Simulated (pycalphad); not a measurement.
## Phase fractions of Al-7.85Cu-0.85Li (at.%)

All values are pycalphad results on the COST 507 light-alloy database (1999) (1 atm), not direct measurements. The data set is of 1999 and partly superseded. Amounts are mole fractions of atoms. Diffusion is slow at the low end, where real alloys seldom reach equilibrium.

```
T (K)  liquid    fcc  ALCU_THETA  ALCULI_TB
-----  ------  -----  ----------  ---------
900     1.000      -           -          -
860     0.621  0.379           -          -
820     0.372  0.628           -          -
780         -  0.800       0.200          -
740         -  0.788       0.212          -
700         -  0.780       0.220          -
660         -  0.774       0.196      0.031
620         -  0.769       0.174      0.057
580         -  0.766       0.158      0.076
540         -  0.763       0.148      0.089
500         -  0.762       0.141      0.097
460         -  0.761       0.137      0.102
420         -  0.761       0.135      0.104
```

Database names, with the compositions (at.%) that they take in these runs: ALCU_THETA: Al 67 Cu 32; ALCULI_TB: Al 60 Cu 32 Li 8.
